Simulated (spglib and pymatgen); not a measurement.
Rb$_{2}$CoSe$_{2}$ in Ibam

Space group Ibam (No. 72); a = 7.2280 Å, b = 13.7796 Å, c = 6.5490 Å, α = β = γ = 90.00°

| atom | site | symmetry | x | y | z |
|---|---|---|---|---|---|
| Rb | 8j | ..m | 0.3275 | 0.1452 | 0.0000 |
| Co | 4a | 222 | 0.0000 | 0.0000 | 0.2500 |
| Se | 8j | ..m | 0.3267 | 0.4035 | 0.0000 |

Question: Describe the stacking of atomic layers parallel to (110) and the surface mesh of an ideal cut.

Answer: Surface mesh 6.549 Å × 8.441 Å, angle 112.8°, area 50.95 Å². The stacking repeats (up to a lateral shift) every 6.401 Å. Layers (atoms within 0.1 Å grouped), per mesh:

| layer | height (Å) | atoms | formal charge | gap to next (Å) |
|---|---|---|---|---|
| 1 | 0.00 | Se | -2 | 0.56 |
| 2 | 0.56 | Rb | +1 | 0.67 |
| 3 | 1.23 | Se | -2 | 0.49 |
| 4 | 1.73 | Co2 | +4 | 0.49 |
| 5 | 2.22 | Se | -2 | 0.67 |
| 6 | 2.89 | Rb | +1 | 0.56 |
| 7 | 3.45 | Se | -2 | 1.30 |
| 8 | 4.75 | Rb | +1 | 0.35 |
| 9 | 5.10 | Rb | +1 | 1.30 |

With formal charges Rb +1, Co +2, Se -2: the layers are charged, but a repeat unit that starts at layer 3 has no dipole, Tasker type II (non-polar for that cut).

Coordinates from mp-8769 of the Materials Project (computed, not measured). Analysis: spglib and pymatgen, 0.01 Å.
